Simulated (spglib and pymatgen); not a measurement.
```cif
data_Cd16O56Sb16
_chemical_formula_sum 'Cd16 Sb16 O56'
_space_group_name_H-M_alt 'Fd-3m :1'
_space_group_IT_number 227
_space_group_name_Hall 'F 4d 2 3 -1d'
_cell_length_a 10.30315
_cell_length_b 10.30315
_cell_length_c 10.30315
_cell_angle_alpha 90.000
_cell_angle_beta 90.000
_cell_angle_gamma 90.000
loop_
_atom_site_label
_atom_site_type_symbol
_atom_site_symmetry_multiplicity
_atom_site_Wyckoff_symbol
_atom_site_fract_x
_atom_site_fract_y
_atom_site_fract_z
_atom_site_occupancy
Cd1 Cd 16 d 0.62500 0.62500 0.62500 1
Sb1 Sb 16 c 0.12500 0.12500 0.12500 1
O1 O 48 f 0.00000 0.00000 0.19799 1
O2 O 8 b 0.50000 0.50000 0.50000 1
```

With the formal charges Cd +2, Sb +5, O -2, give the electrostatic site potentials and the Ewald energy per formula unit.

Ewald energy -478.80 eV per Cd2Sb2O7 (-46197 kJ/mol). Potentials: Cd (16d) -24.68 V, Sb (16c) -50.67 V, O (48f) 26.58 V, O (8b) 16.59 V (zero of potential: the cell average). This is the point-charge term alone, without repulsion, polarisation or covalency.

Structure: Materials Project mp-1191189, relaxed with DFT. By spglib and pymatgen, symprec 0.01 Å.
